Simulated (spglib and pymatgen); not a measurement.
Space group P6₃/mmc (No. 194); a = 6.617 Å, b = 6.617 Å, c = 5.177 Å, α = 90.00°, β = 90.00°, γ = 120.00°

```json
[
 {"atom": "Lu", "site": "2d", "symmetry": "-6m2", "x": "0.6667", "y": "0.3333", "z": "0.2500"},
 {"atom": "Zr", "site": "6h", "symmetry": "mm2", "x": "0.1636", "y": "0.3272", "z": "0.2500"}
]
```

Question: How many optical modes are there at Γ, of which symmetry, and which show in IR and Raman spectra?

Answer: Point group 6/mmm, 8 atoms in the primitive cell, 24 modes. Γ = A1g + A2g + 2B1g + E1g + 3E2g + 2A2u + B1u + B2u + 3E1u + E2u. Acoustic: A2u + E1u. IR active: A2u + 2E1u. Raman active: A1g + E1g + 3E2g. Silent: A2g + 2B1g + B1u + B2u + E2u. (Labels as in phonopy's character tables, standard setting.)

Structure: Materials Project mp-1185530, relaxed with DFT. (spglib and pymatgen; tolerance 0.01 Å.)
